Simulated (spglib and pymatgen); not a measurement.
## Eu(Al2Fe)4 in I4/mmm

Space group I4/mmm (No. 139); a = b = 8.822 Å, c = 5.004 Å, α = β = γ = 90.00°

```
atom  site  symmetry       x       y       z
----  ----  --------  ------  ------  ------
Eu      2a     4/mmm  0.0000  0.0000  0.0000
Al      8i      m2m.  0.0000  0.3418  0.0000
Al      8j      m2m.  0.0000  0.2272  0.5000
Fe      8f     ..2/m  0.2500  0.2500  0.2500
```

Q: How many optical modes are there at Γ, of which symmetry, and which show in IR and Raman spectra?

A: Point group 4/mmm, 13 atoms in the primitive cell, 39 modes. Γ = 2A1g + 2A2g + 2B1g + 2B2g + 2Eg + A1u + 5A2u + 2B1u + 3B2u + 8Eu. Acoustic: A2u + Eu. IR active: 4A2u + 7Eu. Raman active: 2A1g + 2B1g + 2B2g + 2Eg. Silent: 2A2g + A1u + 2B1u + 3B2u. (Labels as in phonopy's character tables, standard setting.)

Structure: Materials Project mp-569200, relaxed with DFT. Worked out with spglib and pymatgen to 0.01 Å.
